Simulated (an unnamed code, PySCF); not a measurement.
Process, species as SMILES: C1CC12CC2 + 7 C (CH4) -> 6 CC (C2H6) [ethane]
Geometries: B3LYP-D3(BJ)/def2-TZVP minima from the unnamed code.

Wanted: bond separation energy (enthalpy at 298 K, with B3LYP-D3(BJ) rigid-rotor harmonic-oscillator terms from PySCF), in kcal/mol. Valence correlation only, unless marked. No spin-orbit coupling. Non-relativistic. CBS(X,Y): correlation extrapolated as X^-3; Hartree-Fock from the larger set. [CCSD(T)-MP2]/basis is that difference in the basis named.

Level to compare with: RI-MP2/CBS(cc-pVTZ,cc-pVQZ)+[CCSD(T)-MP2]/cc-pVTZ (unnamed code), -41.5 kcal/mol. It is a level with limits of its own, and the differences hold the functionals' basis error too.

### Question
Rank these functionals by how close they come to RI-MP2/CBS(cc-pVTZ,cc-pVQZ)+[CCSD(T)-MP2]/cc-pVTZ, closest first: r2SCAN/def2-TZVPD (unnamed code); HSE06/def2-TZVPD (unnamed code); B97M-V/def2-TZVPD (unnamed code).

### Answer
HSE06/def2-TZVPD (screened hybrid, -40.6 kcal/mol, difference 0.9), r2SCAN/def2-TZVPD (meta-GGA, -38.0 kcal/mol, difference 3.5), B97M-V/def2-TZVPD (meta-GGA with VV10, -35.5 kcal/mol, difference 6.0)
